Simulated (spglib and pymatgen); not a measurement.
LuInPd in P-62m

Space group P-62m (No. 189); a = 7.6226 Å, b = 7.6226 Å, c = 3.7094 Å, α = 90.00°, β = 90.00°, γ = 120.00°

| atom | site | symmetry | x | y | z |
|---|---|---|---|---|---|
| Lu | 3g | m2m | 0.5940 | 0.5940 | 0.5000 |
| In | 3f | m2m | 0.2637 | 0.2637 | 0.0000 |
| Pd | 2c | -6.. | 0.3333 | 0.6667 | 0.0000 |
| Pd | 1b | -62m | 0.0000 | 0.0000 | 0.5000 |

Task: List all atoms of the conventional cell.

Result: 9 atoms, in fractional coordinates:

```
atom       x       y       z
----  ------  ------  ------
Lu    0.0000  0.4060  0.5000
Lu    0.4060  0.0000  0.5000
Lu    0.5940  0.5940  0.5000
In    0.0000  0.7363  0.0000
In    0.2637  0.2637  0.0000
In    0.7363  0.0000  0.0000
Pd    0.3333  0.6667  0.0000
Pd    0.6667  0.3333  0.0000
Pd    0.0000  0.0000  0.5000
```

The structure is the DFT-relaxed one (GGA, GGA+U or r2SCAN) of Materials Project entry mp-1079085. Analysis: spglib and pymatgen, 0.01 Å.
